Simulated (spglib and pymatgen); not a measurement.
```yaml
crystal:
  lattice:
    - [6.03581, 0.00000, 0.00000]
    - [0.00000, 11.67399, 0.00000]
    - [0.00000, 0.00000, 3.54911]
  atoms:
    - { symbol: Nd, position: [0.62375, 0.34856, 0.00000] }
    - { symbol: Nd, position: [0.37625, 0.65144, 0.00000] }
    - { symbol: Nd, position: [0.12375, 0.15144, 0.00000] }
    - { symbol: Nd, position: [0.87625, 0.84856, 0.00000] }
    - { symbol: Cr, position: [0.61995, 0.07768, 0.00000] }
    - { symbol: Cr, position: [0.38005, 0.92232, 0.00000] }
    - { symbol: Cr, position: [0.11995, 0.42232, 0.00000] }
    - { symbol: Cr, position: [0.88005, 0.57768, 0.00000] }
    - { symbol: B, position: [0.77670, 0.18149, 0.50000] }
    - { symbol: B, position: [0.22330, 0.81851, 0.50000] }
    - { symbol: B, position: [0.27670, 0.31851, 0.50000] }
    - { symbol: B, position: [0.72330, 0.68149, 0.50000] }
    - { symbol: B, position: [0.85921, 0.03272, 0.50000] }
    - { symbol: B, position: [0.14079, 0.96728, 0.50000] }
    - { symbol: B, position: [0.35921, 0.46728, 0.50000] }
    - { symbol: B, position: [0.64079, 0.53272, 0.50000] }
    - { symbol: B, position: [0.88884, 0.45442, 0.50000] }
    - { symbol: B, position: [0.11116, 0.54558, 0.50000] }
    - { symbol: B, position: [0.38884, 0.04558, 0.50000] }
    - { symbol: B, position: [0.61116, 0.95442, 0.50000] }
    - { symbol: B, position: [0.97712, 0.31120, 0.50000] }
    - { symbol: B, position: [0.02288, 0.68880, 0.50000] }
    - { symbol: B, position: [0.47712, 0.18880, 0.50000] }
    - { symbol: B, position: [0.52288, 0.81120, 0.50000] }
```

### Question
Give the reciprocal lattice vectors (with 2π) and the volume of the Brillouin zone.

### Answer
rows in 1/Å:
```
1.0410  0.0000  0.0000
0.0000  0.5382  0.0000
0.0000  0.0000  1.7704
```

Zone volume 0.9919 Å⁻³.

### Question
How many irreducible k-points remain of a Γ-centred 7×4×12 mesh, with time reversal?

### Answer
84 of 336.

The structure is the DFT-relaxed one (GGA, GGA+U or r2SCAN) of Materials Project entry mp-1190818. (spglib and pymatgen; tolerance 0.01 Å.)
